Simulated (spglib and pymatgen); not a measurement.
The cell below is in an arbitrary setting: basis, origin, orientation and order of atoms are not standard.

```
CELL_PARAMETERS angstrom
     -3.53054     5.32100     6.48708
     -7.77038    -6.34798     0.97795
      0.42401     2.37570     4.66864
ATOMIC_POSITIONS crystal
  Hf 0.10907 0.78597 0.87705
  Hf 0.48567 0.40937 0.12385
  Hf 0.31900 0.90937 0.12385
  Hf 0.94240 0.28597 0.87705
  Re 0.30816 0.59767 0.98427
  Re 0.71404 0.84767 0.00045
  Re 0.21404 0.34767 0.00045
  Re 0.63610 0.09767 0.98427
  Re 0.11991 0.09767 0.01663
  Re 0.79197 0.59767 0.01663
  Re 0.63610 0.09767 0.50045
  Re 0.79197 0.59767 0.50045
```

### Question
Find the space group, the conventional cell and the occupied Wyckoff positions.

### Answer
Hexagonal, point group 6/mmm, Pearson symbol hP12; the primitive cell holds 12 atoms. Sites, in one of the equivalent choices of origin:

Space group P6₃/mmc (No. 194); a = b = 5.255 Å, c = 8.603 Å, α = β = 90.00°, γ = 120.00°

| atom | site | symmetry | x | y | z |
|---|---|---|---|---|---|
| Hf | 4f | 3m. | 0.3333 | 0.6667 | 0.0617 |
| Re | 2a | -3m. | 0.0000 | 0.0000 | 0.0000 |
| Re | 6h | mm2 | 0.3441 | 0.1721 | 0.2500 |

Structure: Materials Project mp-1689, relaxed with DFT. (spglib and pymatgen; tolerance 0.01 Å.)
